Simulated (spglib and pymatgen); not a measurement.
AlBiSeCl4: one structure

```cif
data_Al8Bi8Cl32Se8
_chemical_formula_sum 'Al8 Bi8 Se8 Cl32'
_space_group_name_H-M_alt 'I-4'
_space_group_IT_number 82
_space_group_name_Hall 'I -4'
_cell_length_a 12.25450
_cell_length_b 12.25450
_cell_length_c 11.42066
_cell_angle_alpha 90.000
_cell_angle_beta 90.000
_cell_angle_gamma 90.000
loop_
_atom_site_label
_atom_site_type_symbol
_atom_site_symmetry_multiplicity
_atom_site_Wyckoff_symbol
_atom_site_fract_x
_atom_site_fract_y
_atom_site_fract_z
_atom_site_occupancy
Al1 Al 8 g 0.30242 0.42771 0.28562 1
Bi1 Bi 8 g 0.34379 0.05932 0.12930 1
Se1 Se 8 g 0.35366 0.05529 0.37953 1
Cl1 Cl 8 g 0.05095 0.64057 0.13677 1
Cl2 Cl 8 g 0.84882 0.10737 0.07442 1
Cl3 Cl 8 g 0.29938 0.31872 0.13590 1
Cl4 Cl 8 g 0.08145 0.13490 0.27043 1
```

Task: Compute the powder pattern for Cu Kα radiation (λ = 1.54184 Å).

Result: Simulated powder pattern, Cu Kα, λ = 1.54184 Å (kinematic, ideal powder, no thermal factors, no anomalous dispersion; the 30 strongest lines at most, above 1 %, up to 2θ = 90°):

```json
[
 {"2θ (°)": "10.21", "I/Imax (%)": "53", "hkl": "(110)"},
 {"2θ (°)": "10.59", "I/Imax (%)": "100", "hkl": "(101)"},
 {"2θ (°)": "17.95", "I/Imax (%)": "18", "hkl": "(121)+(211)"},
 {"2θ (°)": "22.95", "I/Imax (%)": "15", "hkl": "(310)+(130)"},
 {"2θ (°)": "23.12", "I/Imax (%)": "13", "hkl": "(301)"},
 {"2θ (°)": "24.49", "I/Imax (%)": "21", "hkl": "(103)"},
 {"2θ (°)": "25.81", "I/Imax (%)": "6.3", "hkl": "(222)"},
 {"2θ (°)": "27.38", "I/Imax (%)": "21", "hkl": "(321)+(231)"},
 {"2θ (°)": "28.55", "I/Imax (%)": "11", "hkl": "(123)+(213)"},
 {"2θ (°)": "29.15", "I/Imax (%)": "8.3", "hkl": "(400)"},
 {"2θ (°)": "30.96", "I/Imax (%)": "9.4", "hkl": "(330)"},
 {"2θ (°)": "31.09", "I/Imax (%)": "24", "hkl": "(411)+(141)"},
 {"2θ (°)": "31.33", "I/Imax (%)": "14", "hkl": "(004)"},
 {"2θ (°)": "32.14", "I/Imax (%)": "8.5", "hkl": "(303)"},
 {"2θ (°)": "32.68", "I/Imax (%)": "32", "hkl": "(420)+(240)"},
 {"2θ (°)": "33.03", "I/Imax (%)": "17", "hkl": "(114)"},
 {"2θ (°)": "35.40", "I/Imax (%)": "13", "hkl": "(323)+(233)"},
 {"2θ (°)": "37.42", "I/Imax (%)": "8.9", "hkl": "(510)+(150)"},
 {"2θ (°)": "37.53", "I/Imax (%)": "8.4", "hkl": "(431)+(341)"},
 {"2θ (°)": "38.42", "I/Imax (%)": "13", "hkl": "(413)+(143)"},
 {"2θ (°)": "39.19", "I/Imax (%)": "12", "hkl": "(314)+(134)"},
 {"2θ (°)": "40.42", "I/Imax (%)": "11", "hkl": "(251)+(521)"},
 {"2θ (°)": "44.63", "I/Imax (%)": "6.4", "hkl": "(334)"},
 {"2θ (°)": "45.90", "I/Imax (%)": "21", "hkl": "(424)+(244)"},
 {"2θ (°)": "46.89", "I/Imax (%)": "11", "hkl": "(260)+(620)"},
 {"2θ (°)": "49.58", "I/Imax (%)": "10", "hkl": "(514)+(154)"},
 {"2θ (°)": "50.39", "I/Imax (%)": "6.4", "hkl": "(415)+(145)"},
 {"2θ (°)": "51.31", "I/Imax (%)": "6.5", "hkl": "(163)+(613)"},
 {"2θ (°)": "54.19", "I/Imax (%)": "11", "hkl": "(354)+(534)"},
 {"2θ (°)": "57.48", "I/Imax (%)": "7.8", "hkl": "(264)+(624)"}
]
```

Coordinates from mp-637206 of the Materials Project (computed, not measured). Analysis: spglib and pymatgen, 0.01 Å.
